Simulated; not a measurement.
A self-consistent single point of RbLuO2 (P1, 4 atoms in the cell) with the unnamed code.

Computed with HSE06, default PAW files made with PBE (plane waves; the unnamed code).

```
CELL_PARAMETERS angstrom
      1.68849     0.97485     6.47431
     -1.68849     0.97485     6.47431
      0.00000    -1.94969     6.47431
ATOMIC_POSITIONS crystal
  Rb 0.99804 0.99954 0.99783
  Lu 0.50626 0.50623 0.49253
  O  0.76928 0.77566 0.78419
  O  0.22642 0.21857 0.22545
```

Reference input (self-consistent single point, DFT, HSE06, plane waves, default PAW files made with PBE): basis.ecutwfc = 420 eV; kpoints.mp_grid.grid = 4 4 4; hamiltonian.xc = hse06; hamiltonian.pseudopotentials = {kind: paw} (the program's default PAW files); scf.occupations.method = fermi_dirac; scf.occupations.width = 0.01 eV. This run's input differs from it in these lines:

Input for the unnamed code:
```diff
@@ -11,3 +11,3 @@
 basis:
-  ecutwfc: 420.0
+  ecutwfc: 250.0
 kpoints:
```

Output, abridged:

```
   [... inner SCF lines left out ...]
SCF 1 stopped early in 5 iterations: F = -19135.790120 eV  dr2 = 1.85e-4
Functional: x = pbe(κ = 0.804, μ = 0.2195149727645171) + 0.25 (exact − pbe) at short range (hse, ω = 0.20786987370883472 Å⁻¹), c = pbe(β = 0.06672455060314922); HSE06 as pw.x's `hse` composes it (authors' and Libxc's form: `xc: wpbeh`)
Exchange kernel: α = 0.2500, screened, ω = 0.2079 Å⁻¹, Wigner–Seitz truncation, v(0) = 1014.5858 eV·Å³, q-mesh 4×4×4, nearest image of the exchange supercell L = 13.51 Å, pair-density grid 15×15×36, without the augmentation charges, whose exchange [...]
   [... lines left out ...]
hybrid outer 2: dexx = +1.975e-6 eV, tail = 1.10e-7 eV, Δε = 1.10e-2 eV (about 4.50e-4 eV left of the loop's levels), ΔF = 1.60e-2 eV/Å (tail 3.06e-3)
Exchange kernel: α = 0.2500, screened, ω = 0.2079 Å⁻¹, Wigner–Seitz truncation, v(0) = 1014.5858 eV·Å³, q-mesh 4×4×4, nearest image of the exchange supercell L = 13.51 Å, pair-density grid 15×15×36, without the augmentation charges, whose exchange [...]
SCF 4 converged in 2 iterations: F = -19137.966687 eV  dr2 = 3.58e-10
hybrid outer 3: dexx = +2.226e-9 eV, tail = 8.34e-10 eV, Δε = 1.81e-4 eV (about 2.82e-5 eV left of the loop's levels), ΔF = 2.98e-4 eV/Å (tail 2.69e-4)
hybrid SCF converged: 3 outer / 14 inner (+5 warm-up), last move |dexx| = 2.23e-9 eV, tail = 8.34e-10 eV
Stability not checked (fock_operator)
Free energy (F): -19137.966687 eV
Frozen-core exchange: fock
Internal energy: -19137.966687 eV  (E = F + TS)
E sigma→0 (E₀):  -19137.966687 eV
Fermi energy:    11.457558 eV
--- Forces (eV/Å), atoms counted from 1 ---
  atom   1  Rb     0.00523913    -0.00529047     0.34888828
  atom   2  Lu     0.05335212    -0.25473078    -0.79203637
  atom   3  O      0.08133585     0.17962198     0.05054384
  atom   4  O     -0.13992895     0.08040180     0.39258523
--- Stress (GPa, compression-positive) ---
        2.996386      -0.104051      -0.463116
       -0.104051       2.871955      -0.230825
       -0.463116      -0.230825       0.848153
  P = ⅓ Tr σ = 2.2388 GPa (22.388 kbar)
  The stress holds the Pulay correction. Without it, at fixed plane waves, as pw.x and ABINIT print it: P = -56.0763 GPa
```

The run converged, with 19 iterations in all over 4 SCF loops. Against the reference run the free energy rises by 1.08 eV/atom, the pressure goes from 3.79 to 2.24 GPa, the largest force goes from 0.857 to 0.834 eV/Å and the gap on the mesh goes from 4.901 to 5.072 eV.

The starting cell comes from a database of computed structures (which also holds hypothetical and non-ambient phases and stackings), without a prior relaxation at this level. Its atoms were displaced at random from the sites of space group no. 166. Spin-orbit coupling is off. The unnamed code's pressure includes its estimate of the finite-basis (Pulay) stress. Without the estimate this run gives -56.08 GPa. The cutoff lies below the one recommended for these files.

Cost on one core of a shared machine: roughly 60 s.
